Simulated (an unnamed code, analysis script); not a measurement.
# Constrained moments in LiMnO2, part 2 of 2

How well does a Heisenberg term describe LiMnO2? One moment is turned under a constraint.

unnamed code; LDA with U = 2 eV on Mn d, PAW set soft_2 (files made for PBE).

So far. Step 2 (The collinear state): The run ends antiferromagnetic, with a net moment of 0 μB a cell. Only this order was typed.

### Step 3. The batch

Level of this step: unnamed-code DFT on spinors, a batch of states with constrained moment directions (unnamed code).

A canted state is in general not stationary, so a lock holds the direction of each moment by a field that the run finds for itself, whatever its sign. One batch solves all states on one mesh, so that their energies can be subtracted.

The input counts atoms from 0. Atom 3 (Mn) is the turned one, and with it all its lattice images.

Input file input.yaml:

```yaml
crystal:
  lattice:
    - [2.808, 0.0, 0.0]
    - [0.0, 4.574, 0.0]
    - [0.0, 0.0, 5.752]
  atoms:
    - { symbol: Li, position: [0.0, 0.0, 0.1161] }
    - { symbol: Li, position: [0.5, 0.5, 0.8839] }
    - { symbol: Mn, position: [0.0, 0.0, 0.63477], spin: 3.17, spin_axis: [0.0, 0.0, 1.0] }
    - { symbol: Mn, position: [0.5, 0.5, 0.36523], spin: 3.17, spin_axis: [0.0, 0.0, -1.0] }
    - { symbol: O, position: [0.0, 0.5, 0.1423] }
    - { symbol: O, position: [0.5, 0.0, 0.8577] }
    - { symbol: O, position: [0.0, 0.5, 0.5993] }
    - { symbol: O, position: [0.5, 0.0, 0.4007] }
kpoints:
  mp_grid: { grid: [6, 4, 3] }
hamiltonian:
  xc: lda
  hubbard: { sites: [{ species: Mn, l: d, u_eff: 2.0 }] }
scf:
  occupations: { method: fermi_dirac, width: 0.05 }
  max_iter: 120
  convergence: { dr2_threshold: 1.0e-08 }
basis:
  ecutwfc: 420.0
magnetization:
  noncollinear: true
magnetic_configurations:
  lock: { kind: axis }
  seed: rotate
  angular_fan:
    site: 3
    rotation_axis: [0, 1, 0]
    angles_deg: [0, 10, 20, 45, 90, 180]
```

Started as:

```console
$ dft run input.yaml --threads 4 --pin off --max-ram 8192MiB --backend cpu --events-out ev --progress --plain --runs-dir out
```

Numbers of over 12 decimals in the logs are rounded to 6 here.

Log:

```text
[...]
davidson cushion auto → off  (block headroom 16 ≥ Hubbard manifold empty extent 10; pin scf.eigensolver.cushion to override)
Crystal: 8 atoms, lattice volume = 73.877 Å³
Basis set: ecut = 420 eV, 1437 PW (Γ)
Bands: 76, of which v1, the nominal top of the filled ones, is band 60 counted from 1 (59 counted from 0)
Symmetry: 4 space group operations
k-points: 72 (irreducible under 1 space group operation)
[...]
Starting moments: Σ|m| = 6.34 μB on 2 of 8 sites
[...]
SCF iter   1: F=-10214.970517 eV  HF=-10315.954231 eV  |F-HF|=1.01e2  |Δ(HF+E_count)|=         —  Δρ=3.74e-1  dr2=1.07e2  dr2_m=1.22e0  ethr=1.00e-1  |M|=3.49e-16 ∫|m|=5.14e0 μB  |m|>n=0.0e0 m-floor=0.0e0 τ_xc=4.8e-32  β_m=0.30  ⟨swp⟩=4.5  Hψ=14919  notcnv=0
[...]
spin=Noncollinear: Kerker preconditioning applied to the charge; magnetization (m_x, m_y, m_z) channels mix plain (no charge-response kernel on spin).
SCF iter   2: F=-10304.308035 eV  HF=-10308.893200 eV  |F-HF|=4.59e0  |Δ(HF+E_count)|=    7.06e0  Δρ=1.16e-1  dr2=6.65e0  dr2_m=1.98e0  ethr=1.00e-1  |M|=7.38e-16 ∫|m|=7.64e0 μB  |m|>n=0.0e0 m-floor=0.0e0 τ_xc=4.5e-32  β_m=0.27  ⟨swp⟩=3.0  Hψ=12395  notcnv=0  defer=4
[...]
spin=Noncollinear: Resta preconditioning applied to the charge; magnetization (m_x, m_y, m_z) channels mix plain (no charge-response kernel on spin).
SCF iter   3: F=-10308.112238 eV  HF=-10308.451444 eV  |F-HF|=3.39e-1  |Δ(HF+E_count)|=   4.42e-1  Δρ=8.99e-2  dr2=1.77e0  dr2_m=1.37e0  ethr=1.11e-2  |M|=6.15e-16 ∫|m|=7.64e0 μB  |m|>n=0.0e0 m-floor=0.0e0 τ_xc=5.9e-32  β_m=0.36  ⟨swp⟩=3.2  Hψ=11934  notcnv=0  defer=4
[...]
SCF iter   7: F=-10309.295707 eV  HF=-10309.300092 eV  |F-HF|=4.38e-3  |Δ(HF+E_count)|=   7.62e-3  Δρ=3.11e-3  dr2=4.95e-3  dr2_m=1.64e-3  ethr=9.55e-6  |M|=8.20e-17 ∫|m|=7.86e0 μB  |m|>n=0.0e0 m-floor=0.0e0 τ_xc=2.4e-30  β_m=0.88  ⟨swp⟩=4.1  Hψ=23498  notcnv=0  defer=17
eigensolver tolerance schedule: the retry pair's looser diagonalisation over-reported the residual by 0.16 of it (diagonalisation noise at 0.17 of the residual, at the tolerance the schedule requests for it); recorded, not acted on — ethr = c·dr2/N_el stays at c = 1.0e-1
SCF iter   8: F=-10309.294478 eV  HF=-10309.300949 eV  |F-HF|=6.47e-3  |Δ(HF+E_count)|=   8.57e-4  Δρ=3.22e-3  dr2=7.38e-3  dr2_m=5.72e-4  ethr=8.25e-6  |M|=2.46e-15 ∫|m|=7.85e0 μB  |m|>n=0.0e0 m-floor=0.0e0 τ_xc=1.3e-30  β_m=0.76  ⟨swp⟩=4.1  Hψ=15620  notcnv=0  defer=6
[...]
SCF iter  13: F=-10309.299804 eV  HF=-10309.299804 eV  |F-HF|=1.69e-10  |Δ(HF+E_count)|=   7.80e-9  Δρ=2.85e-6  dr2=3.43e-9  dr2_m=5.11e-10  ethr=2.58e-10  |M|=1.44e-15 ∫|m|=7.85e0 μB  |m|>n=0.0e0 m-floor=0.0e0 τ_xc=2.2e-25  ⟨swp⟩=3.0  Hψ=10928  notcnv=0
SCF 1 converged in 13 iterations: F = -10309.299804 eV  dr2 = 3.43e-9
[...]
── magnetic configuration reference member: converged ──
── magnetic configuration member 1/6: fan3.0 ──
[...]
Starting moments: Σ|m| = 6.3301 μB on 2 of 8 sites; this step starts from the density that it was given
[...]
SCF 1 converged in 2 iterations: F = -10309.299804 eV  dr2 = 5.17e-9
[...]
── member 1 fan3.0: converged ──
── magnetic configuration member 2/6: fan3.10 ──
Symmetry: 1 space group operations
k-points: 72
[...]
SCF 1 converged in 8 iterations: F = -10309.299429 eV  dr2 = 9.93e-9
── member 2 fan3.10: converged ──
── magnetic configuration member 3/6: fan3.20 ──
[...]
SCF 1 converged in 9 iterations: F = -10309.298314 eV  dr2 = 3.72e-11
── member 3 fan3.20: converged ──
── magnetic configuration member 4/6: fan3.45 ──
[...]
SCF 1 converged in 9 iterations: F = -10309.292538 eV  dr2 = 3.14e-9
── member 4 fan3.45: converged ──
── magnetic configuration member 5/6: fan3.90 ──
[...]
SCF 1 converged in 11 iterations: F = -10309.274685 eV  dr2 = 5.05e-9
[...]
── member 5 fan3.90: converged ──
── magnetic configuration member 6/6: fan3.180 ──
[...]
SCF 1 converged in 9 iterations: F = -10309.248662 eV  dr2 = 1.04e-9
[...]
── member 6 fan3.180: converged ──
SCF converged after 13 iterations
Stability not checked: this state was not tested for a lower state beside it, because a magnetisation constraint still acts at the end of the SCF (magnetization_constraint; see scf.lower_state_search)
Magnetization: |M| = 0.0000 μB,  M = (+0.0000, -0.0000, +0.0000) μB
Absolute magnetization: 7.8560 μB (∫|m|, with the PAW one-centre terms)
  site 0: m = (+0.0000, +0.0000, -0.0012) μB, |m| = 0.0012 μB  (R = 0.84 Å)
  site 1: m = (+0.0000, +0.0000, +0.0012) μB, |m| = 0.0012 μB  (R = 0.84 Å)
  site 2: m = (+0.0000, -0.0000, +3.1651) μB, |m| = 3.1651 μB  (R = 0.78 Å)
  site 3: m = (-0.0000, +0.0000, -3.1651) μB, |m| = 3.1651 μB  (R = 0.78 Å)
  site 4: m = (-0.0000, +0.0000, -0.0477) μB, |m| = 0.0477 μB  (R = 0.78 Å)
  site 5: m = (+0.0000, +0.0000, +0.0477) μB, |m| = 0.0477 μB  (R = 0.78 Å)
  site 6: m = (-0.0000, -0.0000, +0.0681) μB, |m| = 0.0681 μB  (R = 0.80 Å)
  site 7: m = (-0.0000, -0.0000, -0.0681) μB, |m| = 0.0681 μB  (R = 0.80 Å)
--- Magnetisation constraints (ε_frz = 1.0e-4 eV) ---
  site  kind           target                      achieved (μB)             |Δ|max (μB)  g (eV/μB)                   λ_eff  esc  ok   flags
  2     per_site_axis  ê (+0.000, +0.000, +1.000)  (+0.000, +0.000, +3.165)  1.76e-16     (+0.0e0, +3.5e-16, +0.0e0)  1.000  0    yes
  3     per_site_axis  ê (+0.000, +0.000, -1.000)  (+0.000, +0.000, -3.165)  8.78e-16     (+0.0e0, +1.8e-15, +0.0e0)  1.000  0    yes
Free energy (F): -10309.299804 eV
[...]
Internal energy: -10309.299794 eV  (E = F + TS)
E sigma→0 (E₀):  -10309.299799 eV
Entropy (-TS):   -0.000011 eV (-0.001 meV/atom)
Fermi energy:    9.942766 eV
[...]
--- Hubbard shell moments (per corrected site; Tr N, ν in electrons; μ in μ_B) ---
  shell 0: Tr N=5.1790  μ_S=(+0.0000, -0.0000, +3.6709)  μ_L=(-0.0000, -0.0000, +0.0000)  μ=(-0.0000, -0.0000, +3.6709)  ν=0.0000 along (+0.000, -0.000, +1.000)
  shell 1: Tr N=5.1790  μ_S=(+0.0000, -0.0000, -3.6709)  μ_L=(-0.0000, +0.0000, -0.0000)  μ=(-0.0000, +0.0000, -3.6709)  ν=0.0000 along (+0.000, +0.000, -1.000)
--- Band table (eV; the first three rows and the last of 72) ---
  k-point 0: bands = [... 56 lower, 7.5939, 7.5939, 8.0056, 8.0056, 10.6700, 10.6700, 11.2402, 11.2402, ... 12 higher]
  k-point 1: bands = [... 56 lower, 7.6717, 7.6717, 8.1455, 8.1455, 10.7994, 10.7994, 11.1551, 11.1551, ... 12 higher]
  k-point 2: bands = [... 56 lower, 7.6717, 7.6717, 8.1455, 8.1455, 10.7994, 10.7994, 11.1551, 11.1551, ... 12 higher]
  k-point 71: bands = [... 56 lower, 7.7421, 7.7421, 8.7148, 8.7148, 10.6348, 10.6348, 11.2651, 11.2651, ... 12 higher]
Occupation matrices written to <dir>
--- Magnetic configurations: 6 members + reference (common group order 1, 72 k-points under it; axis lock λ = 1 eV/μ_B², moment radius default, seed rotate, symmetry detected) ---
  F: the free energy, without the constraint's penalty, at the texture the member reached; Δ(F+E_count)@target: (F + electron-count term + first-order target correction) against the reference's — the energy at the target texture, the difference a fit consumes
  member                      status             F (eV) Δ(F+E_count)@target (meV)  max|Δm| μB  max|g| eV/μB  outer  esc   |G|
  reference                converged     -10309.2998045                    +0.000    8.78e-16      1.76e-15      0    0     4
  fan3.0                   converged     -10309.2998045                    +0.000    8.78e-16      1.76e-15      0    0     4
  fan3.10                  converged     -10309.2994294                    +0.377     6.79e-4       1.36e-3      0    0     1
[...]
fan3.90                  converged     -10309.2746852                   +25.184     4.02e-3       8.04e-3      0    0     1
  fan3.180                 converged     -10309.2486624                   +51.142    3.91e-16      7.82e-16      0    0     4
  no lower state was looked for behind 7 of the runs: none is made under a magnetisation constraint held to the close
```

Run time: 86 s. Hardware: 4 threads of Intel Xeon 6975P-C (Granite Rapids), shared host; peak memory 1.1 GiB; 5.6 min of CPU time.

The batch gives an energy and a set of moments for each member that converges.

### Step 4. Energies against angle

All numbers here come from the batch. Energies are free energies plus the run's first-order correction to the targets, less the reference.

| angle (°) | energy (meV a cell) | turned moment (μB) |
| --- | --- | --- |
| 0 | 0.00 | 3.165 |
| 10 | 0.38 | 3.165 |
| 20 | 1.50 | 3.166 |
| 45 | 7.30 | 3.169 |
| 90 | 25.18 | 3.178 |
| 180 | 51.14 | 3.192 |

A fit E(θ) = A (1 − cos θ) + B sin²θ to the 5 turned states whose moment kept its size within 15 % gives A = 25.6 meV and B = -0.386 meV, with an r.m.s. miss under 0.01 meV. A > 0 favours the reference's alignment.

### Step 5. Outcome

* energy at 180°: 51.1 meV a cell
* turned moment: 3.17 μB at 0°, 3.19 μB at 180°
* bilinear term A: 25.6 meV
* biquadratic term B: -0.386 meV

Every turn costs energy, 51.1 meV a cell at 180°, so the antiferromagnetic reference is stable against this one rotation; no orders other than those typed and the 180° state were run. The turned moment keeps its size within 0.85 %. The biquadratic term is 1.5 % of the bilinear one, so a Heisenberg term alone does well. With two magnetic atoms a cell and E = −Σ J e·e over ordered pairs, the couplings of one atom to all images of the other sum to -12.8 meV. Spin–orbit coupling is switched off, and couplings of the turned atom to its own lattice images don't enter, since these turn with it.

[Logs and program files are shortened in this print: banners, set-up blocks, solver, clock and traceback lines can be left out without a mark of their own.]

[Logs are printed without paths, hosts, clocks, repeated set-up lines and the standing remarks that a program may print on its own settings, such as how far it seeks lower states.]

[Hosts, paths, dates, database ids (printed as entryN), source tags and the programs' standing remarks are cut or masked in the printed files.]
